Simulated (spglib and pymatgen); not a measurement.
An unreduced description of a crystal follows.

```xyz
28
Lattice="1.2944 -6.1083 3.7747 6.4984 -3.2817 -0.4873 -7.1106 9.6629 3.9718" Properties=species:S:1:pos:R:3 pbc="T T T"
Be    -0.4801     3.2989     2.3284
Be    -3.5329     1.1015     6.3647
Be     4.4058    -3.2162     2.1142
Be    -0.9781     3.0063     4.5020
Be    -2.0152     0.9267     4.6776
Be    -2.3930     2.2721     2.9155
Be    -0.4707    -0.6141     4.1310
Be    -1.5514     2.1558     6.5076
Be     3.7271    -6.5432     3.1312
Be     1.1417     2.6193     3.8579
Be     5.5064    -6.0317     4.2324
Be    -1.0794     1.4693     1.1659
Be    -0.4754     1.3424     3.2297
Be     0.0272    -0.3216     1.9574
Be    -3.1732     2.8353     4.9781
Be     1.8950    -5.5793     3.7266
Be     5.1901    -5.3279     2.1198
Be    -6.1410     8.0127     4.3396
Be     1.0643     1.7581     1.7818
Be     1.4421     0.4127     3.5439
Be     1.3355    -0.6736     5.5144
Be     3.1749    -2.0030     0.6333
Be     3.8765    -4.5251     3.8695
Be     2.2224    -0.1506     1.4813
Be    -4.1257     4.6878     5.8261
Be     0.1285     1.2155     5.2935
Nd     1.6258    -2.6004     3.1804
Nd    -2.5767     5.2852     3.2790
```

### Question
Determine the space group and list the independent atoms.

### Answer
Cubic, point group m-3m, Pearson symbol cF112; the primitive cell holds 28 atoms. Sites, in one of the equivalent choices of origin:

Space group Fm-3c (No. 226); a = b = c = 10.318 Å, α = β = γ = 90.00°

| atom | site | symmetry | x | y | z |
|---|---|---|---|---|---|
| Nd | 8a | 432 | 0.2500 | 0.2500 | 0.2500 |
| Be | 96i | m.. | 0.0000 | 0.1129 | 0.1756 |
| Be | 8b | m-3. | 0.0000 | 0.0000 | 0.0000 |

The structure is the DFT-relaxed one (GGA, GGA+U or r2SCAN) of Materials Project entry mp-973809. Analysis: spglib and pymatgen, 0.01 Å.
